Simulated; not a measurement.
A run for the program: FCI/def2-TZVPP on NaH, a point of a bond scan (R = 2.070 Å).

Input for the program:
```yaml
crystal:
  periodic: [false, false, false]
  atoms:
    - {symbol: Na, position_ang: [-0.00000000, -0.00000000, -0.15682912]}
    - {symbol: H, position_ang: [0.00000000, 0.00000000, 1.91331524]}
basis:
  gaussian:
    orbitals: def2-TZVPP
magnetization: {spin_polarized: false}
correlation: {method: fci, electrons: outside_noble_gas}
```

### Question
What total energy does the run end on?

### Answer
-162.4197 hartree.
